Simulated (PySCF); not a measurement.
Gas-phase reaction: ZrCl₄.H₂O ⇌ ZrCl₄ + O + 2 H

Energies from PySCF, thermal terms from the rigid-rotor harmonic-oscillator model, ideal gas at 1 bar. † marks an energy on the PBE0/def2-TZVP geometry and frequencies; other levels use their own. MP2 freezes the core. Open shells (unrestricted): O (multiplicity 3), H (multiplicity 2); the rest are closed-shell singlets. Spin-orbit splitting is ignored; it lowers the true energy and changes the entropy of O. B3LYP is the form with VWN-RPA correlation. Zr: scalar-relativistic def2 core potential, no spin-orbit coupling. Adducts (ZrCl₄.H₂O) have no counterpoise correction, and HF, PBE, BLYP, B3LYP and PBE0 lack dispersion. ZrCl₄.H₂O: computed as isolated molecules; such fragments, hydroxides, amides, oligomers or adducts are transient or little studied in the gas. MP2 isn't extrapolated to the basis-set limit.

B3LYP/def2-TZVP† gives ΔH°(298 K) = 950 kJ.

Q: What do PBE0/def2-TZVP, M06-2X/def2-TZVP†, MP2/def2-SVP† give?

A: PBE0/def2-TZVP: 944 kJ; M06-2X/def2-TZVP†: 981 kJ; MP2/def2-SVP†: 937 kJ. For scale, ΔH°(298 K) is 950 kJ at this level, 978 kJ at ωB97M-V/def2-TZVP†, and runs from 642 to 1469 kJ over the 17 levels computed.
